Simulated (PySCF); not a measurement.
A structure optimised at r2SCAN-D4/def2-SVP, used in a PySCF frequency run:

```xyz
13

Si     1.0644     0.1098     0.8001
O      2.1703     0.3212    -0.4244
O     -0.4059    -0.4408     0.2579
C     -1.2591     0.3144    -0.5920
C     -2.5740    -0.4157    -0.7526
H      0.9258     1.4618     1.4054
H      1.5051    -0.9246     1.7738
H      2.4786    -0.4793    -0.8654
H     -0.7754     0.4615    -1.5774
H     -1.4283     1.3230    -0.1631
H     -3.2536     0.1457    -1.4125
H     -2.4076    -1.4132    -1.1875
H     -3.0622    -0.5469     0.2251
```
Charge 0, spin multiplicity 1.

Task: Write its SMILES and formula.

Result: CCO[SiH2]O, C2H8O2Si

Task: What are its rotational constants (standard atomic weights)?

Result: 10.904, 1.8548, 1.7147 GHz
